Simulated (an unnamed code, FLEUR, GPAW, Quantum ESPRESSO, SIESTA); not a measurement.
InAs (P1, 2 atoms in the cell) computed with different codes at matched settings

Self-consistent single point.

```yaml
crystal:
  lattice:
    - [0.00000, 3.05356, 3.05356]
    - [3.05356, 0.00000, 3.05356]
    - [3.05356, 3.05356, 0.00000]
  atoms:
    - { symbol: In, position: [0.75188, 0.75550, 0.74800] }
    - { symbol: As, position: [0.99812, 0.99450, 0.00200] }
```

Shared settings, as the unnamed code writes them: kpoints.mp_grid.grid = 5 5 5; scf.occupations.method = gaussian; scf.occupations.width = 0.1 eV. Potentials and cutoffs stand in the table.

```json
[
 {"code": "SIESTA", "model": "GGA PBE, numerical atomic orbitals DZP, PseudoDojo PBE standard norm-conserving potentials (rewritten from UPF to PSML)", "pressure (GPa)": "2.69", "largest force (eV/Å)": "0.338", "cutoff": "grid 350 Ry"},
 {"code": "Quantum ESPRESSO", "model": "PBE, GBRV 1.5 ultrasoft (PBE) pseudopotentials", "pressure (GPa)": "1.89", "largest force (eV/Å)": "0.353", "cutoff": "40 Ry"},
 {"code": "FLEUR", "model": "PBE, all-electron FLAPW (FLEUR), scalar-relativistic valence", "pressure (GPa)": "–", "largest force (eV/Å)": "0.357", "cutoff": "Kmax 4.5 1/bohr"},
 {"code": "unnamed code", "model": "PBE, PAW files", "pressure (GPa)": "2.28", "largest force (eV/Å)": "0.351", "cutoff": "default"},
 {"code": "GPAW", "model": "PBE, GPAW PAW datasets PBE (gpaw-data 1.0.1)", "pressure (GPa)": "1.97", "largest force (eV/Å)": "0.352", "cutoff": "550 eV"}
]
```

A dash marks a value that a program does not give, or that is left out as unsure.

The spread over the programs that give each value: pressure within 0.80 GPa; largest force within 0.019 eV/Å.

SIESTA uses small atom-centred bases, whose incompleteness enters pressures, forces and empty levels differently from a plane-wave cutoff. FLEUR treats all electrons, but the usual bases taken here (sphere radii, linearisation, local orbitals, empty states) were not tested for convergence, so the values are no reference for the others. The unnamed code's pressure is given at a fixed set of plane waves, as the other plane-wave codes print theirs.

On the base mesh (6 6 6) the same programs gave: the unnamed code pressure 2.17 GPa; Quantum ESPRESSO pressure 1.77 GPa; GPAW pressure 1.85 GPa; SIESTA pressure 2.60 GPa, gap on the mesh 0.096 eV.

The starting cell comes from a database of computed structures (which also holds hypothetical and non-ambient phases and stackings), without a prior relaxation at this level. Its atoms were displaced at random from the sites of space group no. 216.

Left out of this page: CP2K (on another mesh); Elk (not drawn, or without a comparable value).

Keys are those of the unnamed code.
